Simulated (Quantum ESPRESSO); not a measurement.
# Worked example: self-consistent single point of AlRu (Pm-3m, 2 atoms in the cell) in Quantum ESPRESSO

Method: PBE, SSSP 1.1.2 efficiency (PBE) pseudopotentials (plane waves; Quantum ESPRESSO).

The input file:

```fortran
&CONTROL
    calculation = 'scf'
    outdir = './tmp/'
    pseudo_dir = './'
    tprnfor = .true.
    tstress = .true.
/
&SYSTEM
    ibrav = 1
    celldm(1) = 5.6361081667
    nat = 2
    ntyp = 2
    ecutwfc = 60
    ecutrho = 480
    occupations = 'smearing'
    smearing = 'methfessel-paxton'
    degauss = 0.019992
/
&ELECTRONS
    conv_thr = 1.0d-10
    mixing_beta = 0.7
/
ATOMIC_SPECIES
Al    26.9815  Al.pbe-n-kjpaw_psl.1.0.0.UPF
Ru   101.0700  Ru_ONCV_PBE-1.0.oncvpsp.upf
ATOMIC_POSITIONS {crystal}
Al    0.0000000000    0.0000000000    0.0000000000
Ru    0.5000000000    0.5000000000    0.5000000000
K_POINTS {automatic}
9 9 9  0 0 0
```

Log, with long lists cut:

```
     file Al.pbe-n-kjpaw_psl.1.0.0.UPF: wavefunction(s)  3S 3P renormalized
     G-vector sticks info
     --------------------
     sticks:   dense  smooth     PW     G-vecs:    dense   smooth      PW
     Sum        1209     601    185                31799    11123    1935

     bravais-lattice index     =            1
     lattice parameter (alat)  =       5.6361  a.u.
     unit-cell volume          =     179.0350 (a.u.)^3
     number of atoms/cell      =            2
     number of atomic types    =            2
     number of electrons       =        19.00
     number of Kohn-Sham states=           14
     kinetic-energy cutoff     =      60.0000  Ry
     charge density cutoff     =     480.0000  Ry
     scf convergence threshold =      1.0E-10
     mixing beta               =       0.7000
     number of iterations used =            8  plain     mixing
     Exchange-correlation= PBE
                           (   1   4   3   4   0   0   0)

     crystal axes: (cart. coord. in units of alat)
               a(1) = (   1.000000   0.000000   0.000000 )
               a(2) = (   0.000000   1.000000   0.000000 )
               a(3) = (   0.000000   0.000000   1.000000 )

     reciprocal axes: (cart. coord. in units 2 pi/alat)
               b(1) = (  1.000000  0.000000  0.000000 )
               b(2) = (  0.000000  1.000000  0.000000 )
               b(3) = (  0.000000  0.000000  1.000000 )

     ./Al.pbe-n-kjpaw_psl.1.0.0.UPF
     Pseudo is Projector augmented-wave + core cor, Zval =  3.0
     Shape of augmentation charge: PSQ
     Using radial grid of 1135 points,  6 beta functions with:
     Q(r) pseudized with 0 coefficients

     ./Ru_ONCV_PBE-1.0.oncvpsp.upf
     Pseudo is Norm-conserving, Zval = 16.0
     Using radial grid of 1458 points,  6 beta functions with:

     atomic species   valence    mass     pseudopotential
     Al                3.00    26.98150     Al( 1.00)
     Ru               16.00   101.07000     Ru( 1.00)

     48 Sym. Ops., with inversion, found

   Cartesian axes

     site n.     atom                  positions (alat units)
         1        Al     tau(   1) = (   0.0000000   0.0000000   0.0000000  )
         2        Ru     tau(   2) = (   0.5000000   0.5000000   0.5000000  )

     number of k points=    35  Methfessel-Paxton smearing, width (Ry)=  0.0200
                       cart. coord. in units 2pi/alat
        k(    1) = (   0.0000000   0.0000000   0.0000000), wk =   0.0027435
        k(    2) = (   0.0000000   0.0000000   0.1111111), wk =   0.0164609
        k(    3) = (   0.0000000   0.0000000   0.2222222), wk =   0.0164609
   [... 32 lines left out ...]

     Dense  grid:    31799 G-vectors     FFT dimensions: (  40,  40,  40)

     Smooth grid:    11123 G-vectors     FFT dimensions: (  27,  27,  27)

     Initial potential from superposition of free atoms

     starting charge      18.9972, renormalised to      19.0000

     Self-consistent Calculation

     iteration #  1     ecut=    60.00 Ry     beta= 0.70
     Davidson diagonalization with overlap
     ethr =  1.00E-02,  avg # of iterations =  4.4

     Threshold (ethr) on eigenvalues was too large:
     Diagonalizing with lowered threshold

     Davidson diagonalization with overlap
     ethr =  2.89E-04,  avg # of iterations =  1.7

     total energy              =    -228.12330078 Ry
     estimated scf accuracy    <       0.05269859 Ry

     iteration #  2     ecut=    60.00 Ry     beta= 0.70
     Davidson diagonalization with overlap
     ethr =  2.77E-04,  avg # of iterations =  2.0

     total energy              =    -228.12520269 Ry
     estimated scf accuracy    <       0.07268097 Ry

     iteration #  3     ecut=    60.00 Ry     beta= 0.70
     Davidson diagonalization with overlap
     ethr =  2.77E-04,  avg # of iterations =  2.0

     total energy              =    -228.14056732 Ry
     estimated scf accuracy    <       0.00176429 Ry

   [... 4 blocks of this kind left out ...]

     iteration #  8     ecut=    60.00 Ry     beta= 0.70
     Davidson diagonalization with overlap
     ethr =  7.55E-12,  avg # of iterations =  2.0

     total energy              =    -228.14086042 Ry
     estimated scf accuracy    <          1.4E-09 Ry

     iteration #  9     ecut=    60.00 Ry     beta= 0.70
     Davidson diagonalization with overlap
     ethr =  7.53E-12,  avg # of iterations =  2.0

     End of self-consistent calculation

          k = 0.0000 0.0000 0.0000 (  1365 PWs)   bands (ev):

   -55.4071 -25.3344 -25.3344 -25.3344   6.7617  12.8516  12.8516  16.6269
    16.6269  16.6269  22.6444  22.6444  22.6444  27.4955

          k = 0.0000 0.0000 0.1111 (  1370 PWs)   bands (ev):

   -55.4052 -25.3599 -25.3323 -25.3323   6.9991  12.9295  12.9349  16.3448
    16.3448  16.6560  21.6008  23.1069  23.1069  26.9973

   [... 33 blocks of this kind left out ...]

     the Fermi energy is    16.3879 ev

!    total energy              =    -228.14086042 Ry
     estimated scf accuracy    <          3.3E-13 Ry
     smearing contrib. (-TS)   =      -0.00024148 Ry
     internal energy E=F+TS    =    -228.14061894 Ry

     The total energy is F=E-TS. E is the sum of the following terms:
     one-electron contribution =     -67.70885300 Ry
     hartree contribution      =      43.96231701 Ry
     xc contribution           =     -22.63999792 Ry
     ewald contribution        =    -147.06419051 Ry
     one-center paw contrib.   =     -34.68989451 Ry

     convergence has been achieved in   9 iterations

     Forces acting on atoms (cartesian axes, Ry/au):

     atom    1 type  1   force =     0.00000000    0.00000000    0.00000000
     atom    2 type  2   force =     0.00000000    0.00000000    0.00000000

     Total force =     0.000000     Total SCF correction =     0.000000

          total   stress  (Ry/bohr**3)                   (kbar)     P=       41.83
   0.00028432   0.00000000   0.00000000           41.83        0.00        0.00
   0.00000000   0.00028432   0.00000000            0.00       41.83        0.00
   0.00000000   0.00000000   0.00028432            0.00        0.00       41.83

   JOB DONE.
```

The run converged in 9 iterations.

The starting cell comes from a database of computed structures (which also holds hypothetical and non-ambient phases and stackings), without a prior relaxation at this level. Spin polarisation is off. With a pressure of about 4 GPa the cell is away from its equilibrium volume at this level.
